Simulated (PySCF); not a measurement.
C2H2, SMILES [C]=C (connectivity only; charge and spin as stated), neutral, multiplicity 1.

The structure is a stationary point at PBE0-D3(BJ)/def2-TZVPD. The isomer is the one that the SMILES or the coordinates give; other isomers of the formula were not compared.

Level of theory: M06-2X/def2-TZVPD in PySCF.

Symmetry labels are those of the subgroup C2v that the program uses (full group C2v).

### Question
List the valence orbital energies around the gap with their symmetry. (Estimate from the structure and the level; the computed values follow.)

### Answer

```json
[
 {"orbital": "HOMO−6", "symmetry": "A1", "energy (eV)": "-288.68"},
 {"orbital": "HOMO−5", "symmetry": "A1", "energy (eV)": "-286.99"},
 {"orbital": "HOMO−4", "symmetry": "A1", "energy (eV)": "-24.10"},
 {"orbital": "HOMO−3", "symmetry": "A1", "energy (eV)": "-16.77"},
 {"orbital": "HOMO−2", "symmetry": "B2", "energy (eV)": "-14.65"},
 {"orbital": "HOMO−1", "symmetry": "A1", "energy (eV)": "-9.97"},
 {"orbital": "HOMO", "symmetry": "B1", "energy (eV)": "-9.88"},
 {"orbital": "LUMO", "symmetry": "B2", "energy (eV)": "-1.58"},
 {"orbital": "LUMO+1", "symmetry": "A1", "energy (eV)": "0.65"},
 {"orbital": "LUMO+2", "symmetry": "B1", "energy (eV)": "1.16"},
 {"orbital": "LUMO+3", "symmetry": "A1", "energy (eV)": "1.82"}
]
```
